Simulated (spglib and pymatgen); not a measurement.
Simulated powder pattern, Co Kα, λ = 1.79026 Å (kinematic, ideal powder, no thermal factors, no anomalous dispersion; the 14 strongest lines at most, above 1 %, up to 2θ = 90°):

```csv
2θ (°),I/Imax (%)
28.12,48
28.40,36
34.86,100
41.89,82
45.37,17
56.77,32
58.15,9.5
59.45,54
64.54,19
64.69,8.0
68.37,27
73.19,10
84.49,10
85.66,13
```

**Question.** To which candidate does the pattern belong?
A. CoAsS, P2₁3 (No. 198), a = b = c = 5.5575 Å, α = β = γ = 90.00°
B. Cs(Nb3S4)2, P-3 (No. 147), a = b = 9.8513 Å, c = 3.4123 Å, α = β = 90.00°, γ = 120.00°
C. CsTaS3, P6₃mc (No. 186), a = b = 7.4276 Å, c = 6.0364 Å, α = β = 90.00°, γ = 120.00°
D. Cs(CoS)2, I4/mmm (No. 139), a = b = 3.7658 Å, c = 14.7360 Å, α = β = γ = 90.00°

**Answer.** D, Cs(CoS)2, I4/mmm (No. 139), a = b = 3.7658 Å, c = 14.7360 Å, α = β = γ = 90.00°

Other candidates: CoAsS, DFT-relaxed, Materials Project mp-16363; CsTaS3, DFT-relaxed, Materials Project mp-1225870; Cs(Nb3S4)2, DFT-relaxed, Materials Project mp-1229220.

Coordinates from mp-557018 of the Materials Project (computed, not measured). Analysis: spglib and pymatgen, 0.01 Å.
